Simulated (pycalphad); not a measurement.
All values are pycalphad results on the COST 507 light-alloy database (1999) (1 atm), not direct measurements. The data set is of 1999 and partly superseded. Amounts are mole fractions of atoms.

Alloy Al-47.4Zn (at.%). At 790 K the liquid holds 49.2 and the fcc solid 18.7 at.% Zn; the final invariant liquid holds 88.3 at.%.

Q: Use the Scheil equation x_L = x₀ f_L^(k−1) with a constant partition coefficient to estimate the liquid left at the invariant point, and compare with a stepwise Scheil-Gulliver run on the full database.

A: k = 0.38, so f_L = (88.3/47.4)^(1/(k − 1)) ≈ 0.37. The stepwise run (steps of 2 K), in which k changes along the path, leaves 0.27 at 654 K.
